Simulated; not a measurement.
Band structure of Nb2CS (P1, 8 atoms in the cell).

```yaml
crystal:
  lattice:
    - [3.34360, 0.00000, 0.00000]
    - [-1.67180, 2.89564, 0.00000]
    - [0.00000, 0.00000, 11.58094]
  atoms:
    - { symbol: Nb, position: [0.65583, 0.33980, 0.91067] }
    - { symbol: Nb, position: [0.32728, 0.68051, 0.09625] }
    - { symbol: Nb, position: [0.33261, 0.66052, 0.40642] }
    - { symbol: Nb, position: [0.65711, 0.32986, 0.59613] }
    - { symbol: C, position: [0.00904, 0.01678, 0.99373] }
    - { symbol: C, position: [0.02013, 0.98942, 0.49783] }
    - { symbol: S, position: [0.34124, 0.66209, 0.74729] }
    - { symbol: S, position: [0.65677, 0.32102, 0.25169] }
```

Method: LDA (PW92), PAW files made with PBE (plane waves).

Settings: basis.ecutwfc = 30.9 Ry; kpoints.mp_grid.grid = 5 5 2; hamiltonian.xc = lda; hamiltonian.pseudopotentials = {kind: paw} (the program's default PAW files); scf.occupations.method = fermi_dirac; scf.occupations.width = 0.0037 Ry; kpoints.band_path.npoints = 8.

The starting cell comes from a database of computed structures (which also holds hypothetical and non-ambient phases and stackings), without a prior relaxation at this level. Its atoms were displaced at random from the sites of space group no. 194. Spin polarisation is off.

Levels in eV from the Fermi level, bands 33 to 40:
| point | 33 | 34 | 35 | 36 | 37 | 38 | 39 | 40 |
|---|---|---|---|---|---|---|---|---|
| Γ | -1.63 | -1.59 | -1.46 | -1.41 | -1.06 | -0.01 | 0.07 | 0.18 |
| M | -3.11 | -2.76 | 0.64 | 0.80 | 0.94 | 1.08 | 1.15 | 1.37 |
| K | -2.05 | -1.07 | -1.02 | -0.10 | 0.01 | 0.09 | 0.35 | 1.43 |
| A | -1.65 | -1.64 | -1.56 | -1.49 | -0.58 | -0.37 | 0.82 | 1.03 |
| L | -3.27 | -3.15 | 0.85 | 0.93 | 1.03 | 1.10 | 1.33 | 1.51 |
| H | -1.45 | -1.30 | -1.04 | -0.98 | -0.16 | -0.08 | 1.66 | 1.74 |

Bands cross the Fermi level along this path, so the cell is metallic at this level.

Keys are those of the program.
